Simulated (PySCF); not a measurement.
Gas-phase reaction: 2 AlH(CH3)2 → Al2H6 + C4H8 (isobutene)

Computed with PySCF and rigid-rotor harmonic-oscillator thermochemistry at 1 bar. † marks an energy on the PBE0/def2-TZVP geometry and frequencies; other levels use their own. MP2 freezes the core. All species are closed-shell singlets. Methyl groups turn as free rotors in AlH(CH3)2. AlH(CH3)2, Al2H6: computed as isolated molecules; such fragments, hydroxides, amides, oligomers or adducts are transient or little studied in the gas. MP2 isn't extrapolated to the basis-set limit; its ΔH°(298 K) is 72.2 kJ in def2-SVP and 101.3 kJ in def2-TZVPP. The harmonic model lacks anharmonicity and excited electronic states, which grow with temperature; levels with a mode under 35 cm⁻¹ are left out. Internal rotation in C4H8 (isobutene) is treated as a harmonic vibration of one conformer, which makes the entropy rough.

| level | ΔE electronic, kJ | ΔH°(298 K), kJ | ΔS°(298 K), J/K | ΔG°(1000 K), kJ |
|---|---|---|---|---|
| MP2/def2-SVP† | 81 | 72 | -57 | 127 |
| PBE0/def2-QZVP† | 110 | 101 | -57 | 156 |
| PBE0/def2-TZVP | 105 | 97 | -57 | 152 |
| LDA/def2-TZVP† | 89 | 81 | -57 | 136 |
| ωB97X-V/def2-TZVP† | 99 | 90 | -57 | 145 |
ΔH° is lowest at MP2/def2-SVP† and highest at PBE0/def2-QZVP†. No reference value is set beside these.
